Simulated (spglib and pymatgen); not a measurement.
**Sm₃DyS₄: one structure**

Here is the system:

```yaml
crystal:
  lattice:
    - [3.97017, 0.00000, 0.00000]
    - [0.00000, 5.62870, 0.00000]
    - [0.00000, 0.00000, 7.96366]
  atoms:
    - { symbol: Sm, position: [0.50000, 0.50000, 0.25321] }
    - { symbol: Sm, position: [0.50000, 0.50000, 0.74679] }
    - { symbol: Sm, position: [0.00000, 0.00000, 0.50000] }
    - { symbol: Dy, position: [0.00000, 0.00000, 0.00000] }
    - { symbol: S, position: [0.00000, 0.50000, 0.50000] }
    - { symbol: S, position: [0.50000, 0.00000, 0.75848] }
    - { symbol: S, position: [0.50000, 0.00000, 0.24152] }
    - { symbol: S, position: [0.00000, 0.50000, 0.00000] }
```

Question: Find the space group, the conventional cell and the occupied Wyckoff positions.

Answer: Orthorhombic, point group mmm, Pearson symbol oP8; the primitive cell holds 8 atoms. Sites, in one of the equivalent choices of origin:

Space group Pmmm (No. 47); a = 3.970 Å, b = 5.629 Å, c = 7.964 Å, α = β = γ = 90.00°

```json
[
 {"atom": "Sm", "site": "2t", "symmetry": "mm2", "x": "0.5000", "y": "0.5000", "z": "0.2532"},
 {"atom": "Sm", "site": "1c", "symmetry": "mmm", "x": "0.0000", "y": "0.0000", "z": "0.5000"},
 {"atom": "Dy", "site": "1a", "symmetry": "mmm", "x": "0.0000", "y": "0.0000", "z": "0.0000"},
 {"atom": "S", "site": "1g", "symmetry": "mmm", "x": "0.0000", "y": "0.5000", "z": "0.5000"},
 {"atom": "S", "site": "2s", "symmetry": "mm2", "x": "0.5000", "y": "0.0000", "z": "0.2415"},
 {"atom": "S", "site": "1e", "symmetry": "mmm", "x": "0.0000", "y": "0.5000", "z": "0.0000"}
]
```

Coordinates from mp-1219136 of the Materials Project (computed, not measured). By spglib and pymatgen, symprec 0.01 Å.
